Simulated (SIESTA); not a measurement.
A self-consistent single point of Ru (P-1, 2 atoms in the cell) with SIESTA.

Method of the run: VDW BH, numerical atomic orbitals TZP, PseudoDojo PBE standard norm-conserving potentials (rewritten from UPF to PSML) (SIESTA).

```xyz
2
Lattice="2.7078 0.0000 0.0000 -1.3539 2.3451 0.0000 0.0000 0.0000 4.2681" Properties=species:S:1:pos:R:3 pbc="T T T"
Ru     0.0084     1.5592     1.0665
Ru     1.3455     0.7859     3.2016
```

Reference input (self-consistent single point, DFT, GGA PBE, numerical atomic orbitals TZP, PseudoDojo PBE standard norm-conserving potentials (rewritten from UPF to PSML)): XC.functional = GGA; XC.authors = PBE; potentials = PseudoDojo PBE standard; PAO.BasisSize = TZP; PAO.EnergyShift = 0.01 Ry; MeshCutoff = 350 Ry; kgrid.MonkhorstPack = 11 11 6; OccupationFunction = FD; ElectronicTemperature = 0.1 eV; MaxSCFIterations = 150; SCF.Mixer.Method = Pulay; SCF.Mixer.Weight = 0.25. This run's input differs from it in these lines:

```diff
@@ -21,4 +21,4 @@
 
-XC.functional                GGA
-XC.authors                   PBE
+XC.functional                VDW
+XC.authors                   BH
 PAO.BasisSize                TZP
```

Log, with long lists cut:

```
        iscf     Eharris(eV)        E_KS(eV)     FreeEng(eV)     dDmax    Ef(eV) dHmax(eV)
   scf:    1    -5476.325424    -5495.192627    -5495.245559  1.805825 -1.268160  8.349543
   scf:    2    -5501.228331    -5498.508490    -5498.565682  0.304446 -2.365548  4.079447
   scf:    3    -5499.995216    -5499.541532    -5499.601693  0.239526 -3.436609  0.087905
   scf:    4    -5499.541384    -5499.542222    -5499.602315  0.013342 -3.407550  0.103227
   scf:    5    -5499.542952    -5499.542660    -5499.602773  0.003944 -3.439900  0.024174
   scf:    6    -5499.542699    -5499.542683    -5499.602798  0.000952 -3.446646  0.006605
   scf:    7    -5499.542686    -5499.542685    -5499.602799  0.000298 -3.448803  0.001970
   scf:    8    -5499.542685    -5499.542685    -5499.602799  0.000045 -3.449090  0.001008
   scf:    9    -5499.542684    -5499.542684    -5499.602800  0.000060 -3.449399  0.000199
SCF Convergence by DM+H criterion
max |DM_out - DM_in|         :     0.0000599633
max |H_out - H_in|      (eV) :     0.0001989155
SCF cycle converged after 9 iterations

Using DM_out to compute the final energy and forces

siesta: E_KS(eV) =            -5499.5427

siesta: E_KS - E_eggbox =     -5499.5427

siesta: Atomic forces (eV/Ang):
     1   -0.109766    0.055123    0.014909
     2    0.109766   -0.055123   -0.014909
   Tot   -0.000000   -0.000000    0.000000
   Max    0.109766
   Res    0.071436    sqrt( Sum f_i^2 / 3N )
   Max    0.109766    constrained

Stress tensor Voigt[x,y,z,yz,xz,xy] (kbar):       43.61       46.06        8.17       -0.05        0.09        2.44
(Free)E + p*V (eV/cell)    -5500.1545
Target enthalpy (eV/cell)    -5499.6028

siesta: Program's energy decomposition (eV):
siesta: FreeEng =     -5499.602800

   [... lines left out ...]
siesta:     0.027219    0.001522    0.000054
siesta:     0.001522    0.028750   -0.000029
siesta:     0.000054   -0.000029    0.005099

siesta: Cell volume =         27.102421 Ang**3

siesta: Pressure (static):
siesta:                Solid            Molecule  Units
siesta:          -0.00022170         -0.00024281  Ry/Bohr**3
siesta:          -0.02035583         -0.02229376  eV/Ang**3
siesta:         -32.61363168        -35.71854613  kBar
```

The run converged in 9 iterations. Against the reference run the pressure goes from 5.43 to -3.26 GPa and the largest force goes from 0.129 to 0.124 eV/Å. The full log also holds: “xc_check: WARNING: Pseudopotential generated with GGA PBE functional”.

The starting cell comes from a database of computed structures (which also holds hypothetical and non-ambient phases and stackings), without a prior relaxation at this level. Its atoms were displaced at random from the sites of space group no. 194. Spin polarisation is off. Values carry the incompleteness of an atom-centred basis. With a pressure of about -3 GPa the cell is away from its equilibrium volume at this level.

Cost on one core of a shared machine: roughly 40 s.
